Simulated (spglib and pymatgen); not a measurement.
YNiBC in P4/nmm

Space group P4/nmm, origin choice 1 (No. 129); a = 3.5901 Å, b = 3.5901 Å, c = 7.5435 Å, α = 90.00°, β = 90.00°, γ = 90.00°

| atom | site | symmetry | x | y | z |
|---|---|---|---|---|---|
| Y | 2c | 4mm | 0.0000 | 0.5000 | 0.1652 |
| Ni | 2b | -4m2 | 0.5000 | 0.5000 | 0.5000 |
| B | 2c | 4mm | 0.5000 | 0.0000 | 0.3563 |
| C | 2c | 4mm | 0.5000 | 0.0000 | 0.1581 |

In the conventional cell, repeated periodically, the B atom at (0.5000, 0.0000, 0.3563) of the first cell is removed; no atom relaxes.

Q: Give the symmetry of the changed crystal and its independent sites.

A: Tetragonal, point group 4mm (order 8, from 16), Pearson symbol tP7. Sites in one of the equivalent settings:

Space group P4mm (No. 99); a = b = 3.590 Å, c = 7.544 Å, α = β = γ = 90.00°

```tsv
atom	site	symmetry	x	y	z
Y	1b	4mm	0.5000	0.5000	0.8348
Y	1a	4mm	0.0000	0.0000	0.1652
Ni	2c	2mm.	0.0000	0.5000	0.5000
B	1a	4mm	0.0000	0.0000	0.6437
C	1b	4mm	0.5000	0.5000	0.1581
C	1a	4mm	0.0000	0.0000	0.8419
```

Structure: Materials Project mp-612670, relaxed with DFT. Worked out with spglib and pymatgen to 0.01 Å.
